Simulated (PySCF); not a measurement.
Gas-phase reaction: 2 AgCl → Ag₂ + 2 Cl

Computed with PySCF and rigid-rotor harmonic-oscillator thermochemistry at 1 bar. † marks an energy on the PBE0/def2-TZVP geometry and frequencies; other levels use their own. CCSD(T) freezes the core. Open shells (unrestricted): Cl (multiplicity 2, electronic degeneracy 6); the rest are closed-shell singlets. Spin-orbit splitting is ignored; it lowers the true energy and changes the entropy of Cl. B3LYP is the form with VWN-RPA correlation. Ag: scalar-relativistic def2 core potential, no spin-orbit coupling. CCSD(T) isn't extrapolated to the basis-set limit; its ΔH°(298 K) is 393.5 kJ in def2-SVP and 434.4 kJ in def2-TZVPP. The harmonic model lacks anharmonicity and excited electronic states, which grow with temperature; levels with a mode under 35 cm⁻¹ are left out.

| level | ΔE electronic, kJ | ΔH°(298 K), kJ | ΔS°(298 K), J/K | ΔG°(2000 K), kJ |
|---|---|---|---|---|
| B3LYP/def2-TZVP† | 412 | 413 | 102 | 198 |
| CCSD(T)/def2-TZVPP† | 434 | 434 | 102 | 220 |
| HF/def2-TZVP† | 370 | 370 | 102 | 155 |
| M06-2X/def2-TZVP† | 467 | 468 | 102 | 253 |
| PBE/def2-SVP | 446 | 446 | 102 | 231 |
| PBE0/def2-QZVP† | 454 | 454 | 102 | 239 |
| PBE0/def2-SVP† | 449 | 450 | 102 | 235 |
ΔH° is lowest at HF/def2-TZVP† and highest at M06-2X/def2-TZVP†. No reference value is set beside these.
